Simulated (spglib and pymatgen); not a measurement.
**MnCO3: a form to analyse**

Space group P-1 (No. 2); a = 3.8514 Å, b = 4.8673 Å, c = 6.2000 Å, α = 89.54°, β = 73.79°, γ = 89.89°

```
atom  site  symmetry       x       y       z
----  ----  --------  ------  ------  ------
Mn      2i         1  0.4919  0.1867  0.7502
C       2i         1  0.0011  0.3122  0.2499
O       2i         1  0.0082  0.5791  0.2488
O       2i         1  0.2597  0.1739  0.1159
O       2i         1  0.7337  0.1806  0.3844
```

### Question
Which lines does a powder of this crystal give with Fe Kα radiation (λ = 1.93735 Å)?

### Answer
Simulated powder pattern, Fe Kα, λ = 1.93735 Å (kinematic, ideal powder, no thermal factors, no anomalous dispersion; the 30 strongest lines at most, above 1 %, up to 2θ = 90°):

| 2θ (°) | d (Å) | I/Imax (%) | hkl |
|---|---|---|---|
| 22.96 | 4.867 | 16 | (010) |
| 29.68 | 3.783 | 24 | (011) |
| 29.91 | 3.754 | 22 | (0 -1 1) |
| 30.37 | 3.698 | 24 | (100) |
| 37.98 | 2.977 | 100 | (002) |
| 38.41 | 2.945 | 24 | (1 -1 0) |
| 38.42 | 2.944 | 29 | (110) |
| 38.82 | 2.915 | 78 | (111) |
| 38.99 | 2.903 | 84 | (1 -1 1) |
| 46.84 | 2.437 | 8.2 | (-1 1 1) |
| 46.91 | 2.434 | 28 | (020) |
| 56.23 | 2.055 | 18 | (-1 0 2) |
| 56.91 | 2.033 | 9.9 | (1 -2 0) |
| 57.15 | 2.025 | 21 | (121) |
| 57.41 | 2.017 | 16 | (1 -2 1) |
| 61.40 | 1.897 | 8.8 | (-1 1 2) |
| 61.67 | 1.890 | 11 | (1 1 -2) |
| 63.08 | 1.852 | 16 | (113) |
| 63.18 | 1.849 | 8.6 | (200) |
| 63.43 | 1.843 | 18 | (013) |
| 63.46 | 1.842 | 17 | (1 -1 3) |
| 63.82 | 1.833 | 17 | (0 -1 3) |
| 64.55 | 1.814 | 20 | (202) |
| 65.48 | 1.791 | 15 | (211) |
| 65.59 | 1.788 | 16 | (2 -1 1) |
| 73.32 | 1.622 | 12 | (030) |
| 75.93 | 1.575 | 7.2 | (-1 2 2) |
| 77.00 | 1.556 | 7.8 | (-2 1 1) |
| 77.13 | 1.554 | 7.4 | (2 1 -1) |
| 87.19 | 1.405 | 10.0 | (-2 0 2) |

The structure is the DFT-relaxed one (GGA, GGA+U or r2SCAN) of Materials Project entry mp-1078473. Worked out with spglib and pymatgen to 0.01 Å.
